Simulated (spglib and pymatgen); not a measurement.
## Li8CoO6: one structure

The cell below is in an arbitrary setting: basis, origin, orientation and order of atoms are not standard.

```xyz
30
Lattice="9.1018 7.4257 2.3942 5.5550 9.0000 -1.4424 -4.3907 2.9314 1.3810" Properties=species:S:1:pos:R:3 pbc="T T T"
Co     8.7838    17.2603     1.7368
Co     6.0063    12.7603     2.4580
Li     7.9540     9.7810     1.8051
Li     5.4737     7.6412     0.8498
Li     2.8279     9.1430     0.0312
Li     3.3916    10.8015     1.6569
Li     5.6009    11.0431     0.6175
Li     3.0103     6.2425     0.1830
Li     5.0763     9.3768    -0.7441
Li     9.7590    14.9303     1.3897
Li     5.8608     9.3998     2.4208
Li     1.9800     5.3896     1.9484
Li    -0.7260     6.8963     0.9285
Li     1.1143     7.6842     1.8763
Li     8.2512    12.1412     0.1286
Li     0.0504     4.6431     0.7524
Li     3.1062    12.5328     0.3053
Li    10.2972    12.7923     1.1778
O      1.1011     6.3453     0.4796
O      4.0680     7.7487    -0.4722
O      3.8786    10.8453    -0.2416
O      7.8276    15.7113     1.9850
O      4.8630     7.7630     2.6794
O      6.5300    12.7559     0.7569
O      6.5244     9.3434     0.5769
O     -1.7255     5.2622     1.1976
O      3.7469     4.8434     1.2981
O      5.0502    11.2113     2.7062
O      9.2818    11.1673     1.4419
O      2.3778     9.1737     1.9105
```

Q: Find the space group, the conventional cell and the occupied Wyckoff positions.

A: Hexagonal, point group 6mm, Pearson symbol hP30; the primitive cell holds 30 atoms. Sites, in one of the equivalent choices of origin:

Space group P6₃cm (No. 185); a = b = 5.457 Å, c = 10.674 Å, α = β = 90.00°, γ = 120.00°

| atom | site | symmetry | x | y | z |
|---|---|---|---|---|---|
| Li | 6c | ..m | 0.3111 | 0.3111 | 0.7678 |
| Li | 6c | ..m | 0.3892 | 0.3892 | 0.1278 |
| Li | 4b | 3.. | 0.3333 | 0.6667 | 0.4057 |
| Co | 2a | 3.m | 0.0000 | 0.0000 | 0.4957 |
| O | 6c | ..m | 0.3131 | 0.3131 | 0.9490 |
| O | 4b | 3.. | 0.3333 | 0.6667 | 0.2166 |
| O | 2a | 3.m | 0.0000 | 0.0000 | 0.1679 |

Coordinates from mp-27920 of the Materials Project (computed, not measured). (spglib and pymatgen; tolerance 0.01 Å.)
